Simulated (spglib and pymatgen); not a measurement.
BaNaTbWO6: a form to analyse

A powder of BaNaTbWO6 is cubic.

Simulated powder pattern, Cu Kα1, λ = 1.54056 Å (kinematic, ideal powder, no thermal factors, no anomalous dispersion; the 18 strongest lines at most, above 1 %, up to 2θ = 90°):

```
2θ (°)  I/Imax (%)
------  ----------
18.19           13
21.03           27
29.92          100
35.24          7.1
42.82           30
46.88          3.1
48.18           12
53.12           41
56.62          2.7
62.17           19
65.36          2.6
66.41          5.6
70.51           18
78.44          6.3
81.35          1.5
82.32          2.6
86.15           22
89.02          1.8
```

Question: What lattice and cell parameters give these lines?

Answer: With 1/d² = (h² + k² + l²)/a², the values of sin²θ stand in the ratios 3 : 4 : 8 : 11 : 16 : 19 : 20 : 24 : 27 : 32 : 35 : 36 : 40 : 48 : 51 : 52 : 56 : 59. Centring F, a = b = c = 8.440 Å, α = β = γ = 90.00°. Lines: 18.19° (111), 21.03° (200), 29.92° (220), 35.24° (311), 42.82° (400), 46.88° (331), 48.18° (420), 53.12° (422), 56.62° (511)+(333), 62.17° (440), 65.36° (531), 66.41° (442)+(600), 70.51° (620), 78.44° (444), 81.35° (551)+(711), 82.32° (640), 86.15° (642), 89.02° (731)+(553). The structure behind the pattern has space group F-43m (No. 216); the lines alone need not fix it.

Coordinates from mp-1517370 of the Materials Project (computed, not measured). Worked out with spglib and pymatgen to 0.01 Å.
